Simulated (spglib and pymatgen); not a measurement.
```
CELL_PARAMETERS angstrom
      0.00000     5.00083     5.00083
      5.00083     0.00000     5.00083
      5.00083     5.00083     0.00000
ATOMIC_POSITIONS crystal
  Dy 0.62500 0.12500 0.12500
  Dy 0.12500 0.12500 0.62500
  Dy 0.12500 0.62500 0.12500
  Dy 0.12500 0.12500 0.12500
  V  0.12500 0.62500 0.62500
  V  0.62500 0.62500 0.12500
  V  0.62500 0.12500 0.62500
  V  0.62500 0.62500 0.62500
  O  0.54478 0.95522 0.54478
  O  0.29478 0.70522 0.70522
  O  0.95522 0.54478 0.95522
  O  0.70522 0.29478 0.29478
  O  0.54478 0.54478 0.95522
  O  0.70522 0.29478 0.70522
  O  0.95522 0.95522 0.54478
  O  0.29478 0.70522 0.29478
  O  0.95522 0.54478 0.54478
  O  0.70522 0.70522 0.29478
  O  0.54478 0.95522 0.95522
  O  0.29478 0.29478 0.70522
  O  0.00000 0.00000 0.00000
  O  0.25000 0.25000 0.25000
```

Problem. Give the reciprocal lattice vectors (with 2π) and the volume of the Brillouin zone.

Solution. rows in 1/Å:
```
-0.6282   0.6282   0.6282
 0.6282  -0.6282   0.6282
 0.6282   0.6282  -0.6282
```

Zone volume 0.9917 Å⁻³.

Problem. Reduce the Γ-centred 4×4×4 Monkhorst–Pack mesh by symmetry and time reversal: how many points are left?

Solution. 8 of 64.

The structure is the DFT-relaxed one (GGA, GGA+U or r2SCAN) of Materials Project entry mp-642823. Worked out with spglib and pymatgen to 0.01 Å.
